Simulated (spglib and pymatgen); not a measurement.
**CsPr$_{2}$Ag$_{3}$Te$_{5}$: one structure**

The cell below is in an arbitrary setting: basis, origin, orientation and order of atoms are not standard.

```
CELL_PARAMETERS angstrom
     10.28877    -1.69999   -12.78072
     -7.68780    15.36694    -8.23284
     -3.55078     2.23580     7.48892
ATOMIC_POSITIONS crystal
  Ag 0.87725 0.43130 0.38593
  Ag 0.95076 0.71192 0.38593
  Ag 0.12066 0.65068 0.38593
  Ag 0.19417 0.93130 0.38593
  Ag 0.95076 0.15068 0.38593
  Ag 0.12066 0.21192 0.38593
  Cs 0.59580 0.43130 0.38593
  Cs 0.47562 0.93130 0.38593
  Pr 0.34457 0.58820 0.38593
  Pr 0.72685 0.77440 0.38593
  Pr 0.34457 0.27440 0.38593
  Pr 0.72685 0.08820 0.38593
  Te 0.36018 0.75422 0.38593
  Te 0.09707 0.80052 0.38593
  Te 0.97435 0.30052 0.38593
  Te 0.71124 0.25422 0.38593
  Te 0.71124 0.60838 0.38593
  Te 0.36018 0.10838 0.38593
  Te 0.09707 0.06208 0.38593
  Te 0.28209 0.43130 0.38593
  Te 0.78933 0.93130 0.38593
  Te 0.97435 0.56208 0.38593
```

Q: What is the symmetry of this crystal? Give space group, standard cell and sites.

A: Orthorhombic, point group mmm, Pearson symbol oS44; the primitive cell holds 22 atoms. Sites, in one of the equivalent choices of origin:

Space group Cmcm (No. 63); a = 4.7610 Å, b = 16.4953 Å, c = 19.0532 Å, α = β = γ = 90.00°

| atom | site | symmetry | x | y | z |
|---|---|---|---|---|---|
| Cs | 4c | m2m | 0.0000 | 0.5601 | 0.2500 |
| Pr | 8f | m.. | 0.0000 | 0.3089 | 0.0931 |
| Ag | 4c | m2m | 0.0000 | 0.1585 | 0.7500 |
| Ag | 8f | m.. | 0.0000 | 0.0849 | 0.0306 |
| Te | 8f | m.. | 0.0000 | 0.0614 | 0.6192 |
| Te | 8f | m.. | 0.0000 | 0.6755 | 0.0729 |
| Te | 4c | m2m | 0.0000 | 0.2464 | 0.2500 |

The structure is the DFT-relaxed one (GGA, GGA+U or r2SCAN) of Materials Project entry mp-1190295. (spglib and pymatgen; tolerance 0.01 Å.)
